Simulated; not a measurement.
**What do other settings change for random alloy of the wurtzite AlN-BN line, x = 0.2222 (72 atoms)?**

The cell holds 72 atoms: 28 Al, 36 N and 8 B. Cell: a = 9.010 Å, b = 9.010 Å, c = 9.689 Å, α = 90.0°, β = 90.0°, γ = 120.0°. It derives from AlN (wurtzite AlN-BN) and BN, repeated 3×3×2. Wurtzite AlN-BN: 72 atoms, 8 of 36 Al sites given to B at random, cell and internal coordinates interpolated linearly between the end members (Vegard's rule); not relaxed, displaced by a Gaussian of 0.02 Å. Lattice constants are starting values near those of PBE.

Geometry: as in the input.

Reference run: Kohn-Sham DFT, PBE, PAW (set soft_2), plane waves, cutoff 750 eV, Γ point, fixed occupations.

```
r.m.s. force component                           : 1.438 eV/Å
gap (highest filled to lowest empty level) : 4.232 eV
SCF cycles                                       : 8
time                                             : 7.6 s on 4 threads of Arm Neoverse V1, shared host
```

**Question.** The same geometry is run again with each of these changes. How far do the results move, and how long does each run take?
- support functions medium
- support functions low
- support functions high
- support functions medium, spacing 0.383 Å
- support functions medium, spacing 0.319 Å
- support functions medium, spacing 0.277 Å
- support functions medium, spacing 0.245 Å
- support functions medium, spacing 0.191 Å
- support functions medium, spacing 0.17 Å

Differences are against the run with plane waves at 750 eV (Kohn-Sham DFT, PBE, PAW (set soft_2), plane waves), whose r.m.s. force component is 1.44 eV/Å. Energies are set beside the reference only for runs with its functional, potentials and electron count. Times are for 4 threads of Arm Neoverse V1, shared host.

| run | Δ force, r.m.s. (meV/Å) | share of r.m.s. force (%) | Δ energy (meV/atom) | Δ gap (eV) | cycles | time | host memory (GiB) |
| --- | --- | --- | --- | --- | --- | --- | --- |
| reference | - | - | - | - | 8 | 7.6 s | 1.4 |
| support functions medium | 0.325 | 0.0226 | -0.186 | 0 | 11 | 66 s | 2.3 |
| support functions low | 0.61 | 0.0424 | -0.186 | -4.0e-4 | 10 | 62 s | 2.3 |
| support functions high | 0.12 | 0.0084 | -0.2 | 0 | 14 | 3.6 min | 4.3 |
| support functions medium, spacing 0.383 Å | 50.3 | 3.50 | 26.7 | -0.0248 | 11 | 35 s | 1.5 |
| support functions medium, spacing 0.319 Å | 7.73 | 0.538 | 5.13 | -0.001 | 11 | 39 s | 1.6 |
| support functions medium, spacing 0.277 Å | 5.03 | 0.349 | -0.519 | -0.0014 | 11 | 47 s | 1.8 |
| support functions medium, spacing 0.245 Å | 0.317 | 0.022 | -0.236 | 0 | 11 | 68 s | 2.4 |
| support functions medium, spacing 0.191 Å | 0.176 | 0.0122 | -0.197 | 0 | 11 | 70 s | 2.4 |
| support functions medium, spacing 0.17 Å | 0.353 | 0.0245 | -0.200 | -1.0e-4 | 11 | 86 s | 3.0 |

Among numerical settings the force difference runs from 0.12 meV/Å (support functions high) to 50 meV/Å (support functions medium, spacing 0.383 Å). At 72 atoms the fastest of the runs at a preset level, support functions low, takes 8.2 times the time of plane waves, in 10 SCF cycles against 8. Differences between support functions and plane waves include what basis error the plane-wave run still has. As the typed spacing goes from 0.17 to 0.383 Å, the force difference goes from 0.35 to 50 meV/Å (not steadily; the least is 0.18 at 0.191 Å), and the time from 86 s to 35 s. 

[Logs are printed without paths, hosts, clocks, repeated set-up lines and the standing remarks that a program may print on its own settings, such as how far it seeks lower states.]

[Hosts, paths, dates, database ids (printed as entryN), source tags and the programs' standing remarks are cut or masked in the printed files.]
